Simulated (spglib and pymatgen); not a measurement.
# Li₅OsO₆ in C2/m

Space group C2/m (No. 12); a = 5.0029 Å, b = 8.6897 Å, c = 4.9690 Å, α = γ = 90.00°, β = 109.45°

| atom | site | symmetry | x | y | z |
|---|---|---|---|---|---|
| Li | 4g | 2 | 0.0000 | 0.1700 | 0.0000 |
| Li | 4h | 2 | 0.5000 | 0.1822 | 0.5000 |
| Li | 2c | 2/m | 0.5000 | 0.5000 | 0.5000 |
| Os | 2b | 2/m | 0.0000 | 0.5000 | 0.0000 |
| O | 8j | 1 | 0.2344 | 0.3442 | 0.2378 |
| O | 4i | m | 0.2709 | 0.0000 | 0.2283 |

Question: Do the factor-group analysis of the Γ-point phonons.

Answer: Point group 2/m, 12 atoms in the primitive cell, 36 modes. Γ = 7Ag + 8Bg + 8Au + 13Bu. Acoustic: Au + 2Bu. IR active: 7Au + 11Bu. Raman active: 7Ag + 8Bg. Silent: none. (Labels as in phonopy's character tables, standard setting.)

Coordinates from mp-1211132 of the Materials Project (computed, not measured). By spglib and pymatgen, symprec 0.01 Å.
